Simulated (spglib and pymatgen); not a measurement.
```cif
data_HoMg2
_chemical_formula_sum 'Ho1 Mg2'
_space_group_name_H-M_alt 'P6/mmm'
_space_group_IT_number 191
_space_group_name_Hall '-P 6 2'
_cell_length_a 5.20321
_cell_length_b 5.20321
_cell_length_c 3.25480
_cell_angle_alpha 90.000
_cell_angle_beta 90.000
_cell_angle_gamma 120.000
loop_
_atom_site_label
_atom_site_type_symbol
_atom_site_symmetry_multiplicity
_atom_site_Wyckoff_symbol
_atom_site_fract_x
_atom_site_fract_y
_atom_site_fract_z
_atom_site_occupancy
Ho1 Ho 1 b 0.00000 0.00000 0.50000 1
Mg1 Mg 2 c 0.33333 0.66667 0.00000 1
```

List the strongest reflections for Fe Kα radiation (λ = 1.93735 Å).

Simulated powder pattern, Fe Kα, λ = 1.93735 Å (kinematic, ideal powder, no thermal factors, no anomalous dispersion; the 30 strongest lines at most, above 1 %, up to 2θ = 90°):

| 2θ (°) | I/Imax (%) | hkl |
|---|---|---|
| 24.83 | 100 | (1 0 -1 0) |
| 34.63 | 9.9 | (0001) |
| 43.08 | 97 | (1 0 -1 1) |
| 43.72 | 60 | (1 1 -2 0) |
| 50.93 | 16 | (2 0 -2 0) |
| 56.94 | 16 | (1 1 -2 1) |
| 63.05 | 33 | (2 0 -2 1) |
| 69.33 | 14 | (2 1 -3 0) |
| 73.06 | 4.7 | (0002) |
| 78.52 | 10 | (1 0 -1 2) |
| 79.87 | 36 | (2 1 -3 1) |
| 80.32 | 11 | (3 0 -3 0) |
| 89.19 | 18 | (1 1 -2 2) |

Structure: Materials Project mp-1184881, relaxed with DFT. Analysis: spglib and pymatgen, 0.01 Å.
